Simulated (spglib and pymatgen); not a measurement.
```cif
data_N12Re4Zn8
_chemical_formula_sum 'Zn8 Re4 N12'
_space_group_name_H-M_alt 'Cmc21'
_space_group_IT_number 36
_space_group_name_Hall 'C 2c -2'
_cell_length_a 10.03566
_cell_length_b 5.60190
_cell_length_c 5.29982
_cell_angle_alpha 90.000
_cell_angle_beta 90.000
_cell_angle_gamma 90.000
loop_
_atom_site_label
_atom_site_type_symbol
_atom_site_symmetry_multiplicity
_atom_site_Wyckoff_symbol
_atom_site_fract_x
_atom_site_fract_y
_atom_site_fract_z
_atom_site_occupancy
Zn1 Zn 8 b 0.16649 0.36033 0.02062 1
Re1 Re 4 a 0.00000 0.12991 0.55587 1
N1 N 8 b 0.34068 0.21008 0.13731 1
N2 N 4 a 0.00000 0.19822 0.18389 1
```

Task: What layers does a cut along (001) meet, and what is the surface unit cell?

Result: Surface mesh 5.602 Å × 5.747 Å, angle 119.2°, area 28.11 Å². The stacking repeats (up to a lateral shift) every 5.300 Å. Layers (atoms within 0.1 Å grouped), per mesh:

| layer | height (Å) | atoms | gap to next (Å) |
|---|---|---|---|
| 1 | 0.00 | Zn2 | 0.19 |
| 2 | 0.19 | Re | 0.43 |
| 3 | 0.62 | N2 | 0.25 |
| 4 | 0.87 | N | 1.78 |
| 5 | 2.65 | Zn2 | 0.19 |
| 6 | 2.84 | Re | 0.43 |
| 7 | 3.27 | N2 | 0.25 |
| 8 | 3.52 | N | 1.78 |

Structure: Materials Project mp-1029257, relaxed with DFT. (spglib and pymatgen; tolerance 0.01 Å.)
